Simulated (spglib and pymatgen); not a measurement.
This cell was written in a non-standard basis with a shifted origin.

```
CELL_PARAMETERS angstrom
     -2.16986     3.75832     0.00000
     -2.16986     3.75832    -7.13262
     -4.33973     0.00000     0.00000
ATOMIC_POSITIONS crystal
  Cd 0.31512 0.41345 0.69099
  Cd 0.70496 0.69027 0.35765
  Eu 0.01004 0.05186 0.02432
  P  0.92374 0.80483 0.69099
  P  0.09634 0.29889 0.35765
```

Question: Find the space group, the conventional cell and the occupied Wyckoff positions.

Answer: Trigonal, point group -3m, Pearson symbol hP5; the primitive cell holds 5 atoms. Sites, in one of the equivalent choices of origin:

Space group P-3m1 (No. 164); a = b = 4.3397 Å, c = 7.1326 Å, α = β = 90.00°, γ = 120.00°

```csv
atom,site,symmetry,x,y,z
Eu,1a,-3m.,0.0000,0.0000,0.0000
Cd,2d,3m.,0.6667,0.3333,0.3616
P,2d,3m.,0.3333,0.6667,0.2470
```

Structure: Materials Project mp-22609, relaxed with DFT. Worked out with spglib and pymatgen to 0.01 Å.
